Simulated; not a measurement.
System: C2H2 (charge 0, singlet). SMILES: [C][CH2]
Coordinates optimised at B3LYP-D3(BJ)/def2-TZVP:
```xyz
4

C      0.0080     0.0026    -0.4744
C     -0.0137    -0.0045     0.8162
H      0.9085     0.2952    -1.0090
H     -0.8741    -0.2838    -1.0421
```
Charge 0, spin multiplicity 1.

Wanted: vertical electron affinity (to the doublet state of charge -1; a negative value means that the extra electron is unbound and the number depends on the basis; each state is the SCF solution reached for its spin; for the singlet the Hartree-Fock reference is unstable and T1 is 0.017), in eV. Cores are frozen in the correlated levels unless marked. Open shells are spin-unrestricted. Spin-orbit coupling is left out. Non-relativistic. Anions need diffuse functions: aug- sets have them; def2-D sets add few. CBS marks a two-point X^-3 extrapolation of the correlation energy; Hartree-Fock from the larger set. The bracket is a focal-point correction in the basis named.

```csv
level,program,vertical electron affinity (eV),minus last row
SVWN5/def2-TZVPD,unnamed code,0.56,0.23
CAM-B3LYP/def2-TZVPD,unnamed code,0.47,0.14
MP2/def2-QZVPPD,unnamed code,0.37,0.04
SCS-MP2/aug-cc-pVDZ,unnamed code,0.17,-0.16
SCS-MP2/def2-SVPD,unnamed code,0.00,-0.33
"RI-MP2/CBS(def2-TZVPPD,def2-QZVPPD)+[CCSD(T)-MP2]/def2-SVPD",unnamed code,0.34,0.01
"CCSD(T)/CBS(def2-TZVPPD,def2-QZVPPD)",unnamed code,0.33,0.00
```
